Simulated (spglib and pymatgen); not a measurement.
Space group Pnma (No. 62); a = 13.8036 Å, b = 4.4914 Å, c = 16.2963 Å, α = 90.00°, β = 90.00°, γ = 90.00°

```tsv
atom	site	symmetry	x	y	z
Ba	4c	.m.	0.2386	0.2500	0.6696
Y	4c	.m.	0.0589	0.2500	0.8904
Y	4c	.m.	0.0811	0.2500	0.4035
Te	4c	.m.	0.0276	0.7500	0.2842
Te	4c	.m.	0.0901	0.2500	0.0760
Te	4c	.m.	0.2957	0.2500	0.3394
Te	4c	.m.	0.3732	0.2500	0.0284
```

### Question
Do the factor-group analysis of the Γ-point phonons.

### Answer
Point group mmm, 28 atoms in the primitive cell, 84 modes. Γ = 14Ag + 7B1g + 14B2g + 7B3g + 7Au + 14B1u + 7B2u + 14B3u. Acoustic: B1u + B2u + B3u. IR active: 13B1u + 6B2u + 13B3u. Raman active: 14Ag + 7B1g + 14B2g + 7B3g. Silent: 7Au. (Labels as in phonopy's character tables, standard setting.)

Coordinates from mp-17872 of the Materials Project (computed, not measured). Analysis: spglib and pymatgen, 0.01 Å.
